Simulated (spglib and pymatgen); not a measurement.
# KTcO$_{4}$ in I4₁/a

Space group I4₁/a, origin choice 1 (No. 88); a = b = 5.6346 Å, c = 12.6086 Å, α = β = γ = 90.00°

```tsv
atom	site	symmetry	x	y	z
K	4b	-4..	0.0000	0.0000	0.5000
Tc	4a	-4..	0.0000	0.0000	0.0000
O	16f	1	0.2200	0.3818	0.1728
```

The cell is strained by +3 % along [111]; perpendicular directions and fractional coordinates are kept.

Which space group has the crystal after this change?

Triclinic, point group -1 (order 2, from 8), Pearson symbol aP12. Geometry alone; nothing is said of energy. Sites in one of the equivalent settings:

Space group P-1 (No. 2); a = b = 5.6590 Å, c = 7.4995 Å, α = β = 68.64°, γ = 89.51°

```json
[
 {"atom": "K", "site": "2i", "symmetry": "1", "x": "0.1250", "y": "0.3750", "z": "0.7500"},
 {"atom": "Tc", "site": "2i", "symmetry": "1", "x": "0.3750", "y": "0.1250", "z": "0.2500"},
 {"atom": "O", "site": "2i", "symmetry": "1", "x": "0.6722", "y": "0.0840", "z": "0.0955"},
 {"atom": "O", "site": "2i", "symmetry": "1", "x": "0.1795", "y": "0.8278", "z": "0.4045"},
 {"atom": "O", "site": "2i", "symmetry": "1", "x": "0.2323", "y": "0.3205", "z": "0.0955"},
 {"atom": "O", "site": "2i", "symmetry": "1", "x": "0.4160", "y": "0.2677", "z": "0.4045"}
]
```

Structure: Materials Project mp-7621, relaxed with DFT. (spglib and pymatgen; tolerance 0.01 Å.)
